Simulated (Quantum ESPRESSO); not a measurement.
## Worked example: self-consistent single point of YScO3 (P1, 20 atoms in the cell) in Quantum ESPRESSO

Method: PBEsol, PseudoDojo standard norm-conserving (PBESOL) pseudopotentials (plane waves; Quantum ESPRESSO 7.5).

This input was run:

```fortran
&control
   calculation = 'scf'
   prefix = 'run'
   outdir = './tmp/'
   pseudo_dir = './'
   tprnfor = .true.
   tstress = .true.
/
&system
   ibrav = 0
   nat = 20
   ntyp = 3
   ecutwfc = 85
   occupations = 'fixed'
   nbnd = 82
/
&electrons
   conv_thr = 1.0d-9
/
ATOMIC_SPECIES
Y     88.9058  Y.upf
Sc    44.9559  Sc.upf
O     15.9990  O.upf
ATOMIC_POSITIONS crystal
Y     0.9466980000    0.7564210000    0.9751870000
Y     0.0656270000    0.2502470000    0.0266830000
Y     0.5568190000    0.2494190000    0.4830130000
Y     0.4549110000    0.7529670000    0.5123690000
Sc    0.0052740000   -0.0021830000    0.4967080000
Sc    0.5043680000   -0.0069690000   -0.0051390000
Sc    0.4847180000    0.4954770000    0.0177370000
Sc   -0.0041980000    0.5006920000    0.4985600000
O     0.9474320000    0.2434660000    0.6315370000
O     0.0534290000    0.7524450000    0.3746720000
O     0.5624870000    0.7539800000    0.1273040000
O     0.4471690000    0.2476400000    0.8637670000
O     0.8077030000    0.4374750000    0.1938070000
O     0.1929550000    0.5712700000    0.8218470000
O     0.6928330000    0.5721990000    0.6872710000
O     0.3043680000    0.4311870000    0.3146050000
O     0.3093960000    0.0642510000    0.3024140000
O     0.6782840000    0.9357910000    0.6873120000
O     0.1987020000    0.9293430000    0.8125550000
O     0.7910260000    0.0648810000    0.1777890000
K_POINTS automatic
3 2 3  0 0 0
CELL_PARAMETERS angstrom
   5.7621800000     0.0000000000     0.0000000000
   0.0000000000     7.9959000000     0.0000000000
   0.0000000000     0.0000000000     5.4684500000
```

The program printed (abridged):

```
     G-vector sticks info
     --------------------
     sticks:   dense  smooth     PW     G-vecs:    dense   smooth      PW
     Sum        4443    4443   1199               179991   179991   25129

     bravais-lattice index     =            0
     lattice parameter (alat)  =      10.8889  a.u.
     unit-cell volume          =    1700.2588 (a.u.)^3
     number of atoms/cell      =           20
     number of atomic types    =            3
     number of electrons       =       160.00
     number of Kohn-Sham states=           82
     kinetic-energy cutoff     =      85.0000  Ry
     charge density cutoff     =     340.0000  Ry
     scf convergence threshold =      1.0E-09
     mixing beta               =       0.7000
     number of iterations used =            8  plain     mixing
     Exchange-correlation= PBESOL
                           (   1   4  10   8   0   0   0)

     crystal axes: (cart. coord. in units of alat)
               a(1) = (   1.000000   0.000000   0.000000 )
               a(2) = (   0.000000   1.387652   0.000000 )
               a(3) = (   0.000000   0.000000   0.949025 )

     reciprocal axes: (cart. coord. in units 2 pi/alat)
               b(1) = (  1.000000  0.000000  0.000000 )
               b(2) = (  0.000000  0.720642  0.000000 )
               b(3) = (  0.000000  0.000000  1.053714 )

     ./Y.upf
     Pseudo is Norm-conserving + core correction, Zval = 11.0
     Using radial grid of 1746 points,  6 beta functions with:

     ./Sc.upf
     Pseudo is Norm-conserving + core correction, Zval = 11.0
     Using radial grid of 1642 points,  6 beta functions with:

     ./O.upf
     Pseudo is Norm-conserving + core correction, Zval =  6.0
     Using radial grid of  936 points,  5 beta functions with:

     atomic species   valence    mass     pseudopotential
     Y                11.00    88.90580     Y ( 1.00)
     Sc               11.00    44.95590     Sc( 1.00)
   [... lines left out ...]
        18        O      tau(  18) = (   0.6782840   1.2985522   0.6522759  )
        19        O      tau(  19) = (   0.1987020   1.2896046   0.7711346  )
        20        O      tau(  20) = (   0.7910260   0.0900322   0.1687261  )

     number of k points=    10
                       cart. coord. in units 2pi/alat
        k(    1) = (   0.0000000   0.0000000   0.0000000), wk =   0.1111111
        k(    2) = (   0.0000000   0.0000000   0.3512379), wk =   0.2222222
        k(    3) = (   0.0000000  -0.3603209   0.0000000), wk =   0.1111111
        k(    4) = (   0.0000000  -0.3603209   0.3512379), wk =   0.2222222
        k(    5) = (   0.3333333   0.0000000   0.0000000), wk =   0.2222222
        k(    6) = (   0.3333333   0.0000000   0.3512379), wk =   0.2222222
        k(    7) = (   0.3333333  -0.3603209   0.0000000), wk =   0.2222222
        k(    8) = (   0.3333333  -0.3603209   0.3512379), wk =   0.2222222
        k(    9) = (  -0.3333333   0.0000000   0.3512379), wk =   0.2222222
        k(   10) = (  -0.3333333   0.3603209   0.3512379), wk =   0.2222222

     Dense  grid:   179991 G-vectors     FFT dimensions: (  64,  90,  64)

     Initial potential from superposition of free atoms

     starting charge     159.9736, renormalised to     160.0000
     Self-consistent Calculation

     iteration #  1     ecut=    85.00 Ry     beta= 0.70
     Davidson diagonalization with overlap
     ethr =  1.00E-02,  avg # of iterations =  2.0

     total energy              =   -1108.72429464 Ry
     estimated scf accuracy    <       6.08635892 Ry

     iteration #  2     ecut=    85.00 Ry     beta= 0.70
     Davidson diagonalization with overlap
     ethr =  3.80E-03,  avg # of iterations =  5.3

     total energy              =   -1109.00976632 Ry
     estimated scf accuracy    <      14.33801319 Ry

     iteration #  3     ecut=    85.00 Ry     beta= 0.70
     Davidson diagonalization with overlap
     ethr =  3.80E-03,  avg # of iterations =  4.1

     total energy              =   -1111.74060127 Ry
     estimated scf accuracy    <       0.07039607 Ry

   [... 11 blocks of this kind left out ...]

     iteration # 15     ecut=    85.00 Ry     beta= 0.70
     Davidson diagonalization with overlap
     ethr =  6.41E-12,  avg # of iterations =  3.4

     total energy              =   -1111.83495409 Ry
     estimated scf accuracy    <          1.6E-09 Ry

     iteration # 16     ecut=    85.00 Ry     beta= 0.70
     Davidson diagonalization with overlap
     ethr =  1.03E-12,  avg # of iterations =  5.4
     End of self-consistent calculation

          k = 0.0000 0.0000 0.0000 ( 22449 PWs)   bands (ev):

   -37.8317 -37.7661 -37.7353 -37.1988 -31.0576 -30.8872 -30.7519 -30.6889
   -16.7192 -16.7084 -16.6765 -16.6616 -16.6404 -16.5835 -16.5488 -16.5302
   -16.5029 -16.1655 -16.1329 -16.0621 -11.4245 -11.3948 -11.3740 -11.2389
   -11.1943 -11.1472 -11.0695 -11.0304 -10.9811 -10.9188 -10.8713 -10.7833
    -7.2860  -6.6833  -6.5139  -6.3549  -6.2938  -6.1734  -6.0803  -6.0085
    -5.9984  -5.8938  -5.6693  -5.5762   5.1972   5.6295   5.8334   5.9140
     6.0014   6.1828   6.3996   6.4959   6.5293   6.5692   6.6925   6.8334
     6.9342   6.9577   7.1703   7.2573   7.3124   7.4092   7.4310   7.4782
     7.4893   7.6355   7.7880   7.9006   7.9622   8.0412   8.1024   8.1293
     8.3444   8.4616   8.4893   8.6024   8.7395   8.8391   8.9175   9.0755
    13.4491  13.5063

          k = 0.0000 0.0000 0.3512 ( 22462 PWs)   bands (ev):

   -37.8317 -37.7659 -37.7356 -37.1987 -31.0573 -30.8876 -30.7508 -30.6900
   -16.7092 -16.6971 -16.6700 -16.6363 -16.6309 -16.5859 -16.5747 -16.5508
   -16.5114 -16.1750 -16.1401 -16.0645 -11.3974 -11.3367 -11.2959 -11.2169
   -11.1936 -11.1596 -11.0814 -11.0597 -11.0149 -10.9948 -10.9154 -10.8646
    -6.9175  -6.5857  -6.4472  -6.2929  -6.2634  -6.1534  -6.1079  -6.0425
    -6.0109  -5.9465  -5.8335  -5.7487   5.6112   5.6946   5.7888   5.8950
     5.9416   6.0653   6.1960   6.4273   6.4951   6.5766   6.6446   6.8144
     6.9069   6.9327   7.0134   7.1312   7.1909   7.3460   7.4515   7.5253
     7.5829   7.6817   7.8006   7.9119   7.9836   8.0666   8.1736   8.2366
     8.3210   8.3884   8.4605   8.5286   8.5393   8.7020   8.8116   8.9370
    13.4864  13.5359

   [... 8 blocks of this kind left out ...]

     highest occupied, lowest unoccupied level (ev):     9.0755   13.4491

!    total energy              =   -1111.83495409 Ry
     estimated scf accuracy    <          4.6E-10 Ry

     The total energy is the sum of the following terms:
     one-electron contribution =    -242.02247980 Ry
     hartree contribution      =     207.65636453 Ry
     xc contribution           =    -227.38423565 Ry
   [... lines left out ...]
     atom    8 type  2   force =    -0.00610955    0.01267984    0.02554961
     atom    9 type  3   force =    -0.00466173    0.01459632   -0.00663158
     atom   10 type  3   force =     0.00889966   -0.00747417   -0.00363716
     atom   11 type  3   force =    -0.00311785   -0.02753842    0.00287532
     atom   12 type  3   force =    -0.02037957    0.02067528    0.02113694
     atom   13 type  3   force =    -0.00313569   -0.01921691    0.00226653
     atom   14 type  3   force =    -0.00383580   -0.01840816   -0.01235553
     atom   15 type  3   force =     0.00480046   -0.01171562    0.00972192
     atom   16 type  3   force =    -0.00466795   -0.00873442   -0.00054432
     atom   17 type  3   force =    -0.02448450    0.01452626    0.01281720
     atom   18 type  3   force =     0.04708809    0.00231186   -0.02303324
     atom   19 type  3   force =    -0.02453423    0.00955436   -0.02695879
     atom   20 type  3   force =     0.06333073    0.01718403    0.03577769

     Total force =     0.168208     Total SCF correction =     0.000070

          total   stress  (Ry/bohr**3)                   (kbar)     P=      -66.10
  -0.00049491   0.00002743  -0.00003808          -72.80        4.03       -5.60
   0.00002743  -0.00041844   0.00001644            4.03      -61.55        2.42
  -0.00003808   0.00001644  -0.00043459           -5.60        2.42      -63.93

   JOB DONE.
```

The run converged in 16 iterations.

The starting cell comes from a database of computed structures (which also holds hypothetical and non-ambient phases and stackings), without a prior relaxation at this level. Its atoms were displaced at random from the sites of space group no. 62. With a pressure of about -7 GPa the cell is away from its equilibrium volume at this level. Forces in this geometry exceed 1 eV/Å.

Cost on one core of a shared machine: roughly 20 min.
